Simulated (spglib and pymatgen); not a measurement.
```
CaGe2
1.0
    2.02464     1.16893    10.15447
   -2.02464     1.16893    10.15447
    0.00000    -2.33785    10.15447
Ca Ge
2 4
Direct
  0.91924   0.91924   0.91924
  0.08076   0.08076   0.08076
  0.81483   0.81483   0.81483
  0.18517   0.18517   0.18517
  0.64951   0.64951   0.64951
  0.35049   0.35049   0.35049
```

### Question
Give the reciprocal lattice vectors (with 2π) and the volume of the Brillouin zone.

### Answer
rows in 1/Å:
```
 1.5517   0.8959   0.2063
-1.5517   0.8959   0.2063
 0.0000  -1.7917   0.2063
```

Zone volume 1.720 Å⁻³.

### Question
Reduce the Γ-centred 10×10×10 Monkhorst–Pack mesh by symmetry and time reversal: how many points are left?

### Answer
116 of 1000.

### Question
Which high-symmetry points and path would a band plot use?

### Answer
One answer among several that fit: the path of Hinuma et al. (seekpath, lattice type hR1): Γ–T, T–H_2, H_0–L, L–Γ, Γ–S_0, S_2–F, F–Γ.

```csv
point,k1,k2,k3
Γ,0.0000,0.0000,0.0000
T,0.5000,0.5000,0.5000
H_2,0.8245,0.1755,0.5000
H_0,0.5000,-0.1755,0.1755
L,0.5000,0.0000,0.0000
S_0,0.3378,-0.3378,0.0000
S_2,0.6622,0.0000,0.3378
F,0.5000,0.0000,0.5000
```

Coordinates from mp-1024 of the Materials Project (computed, not measured). (spglib and pymatgen; tolerance 0.01 Å.)
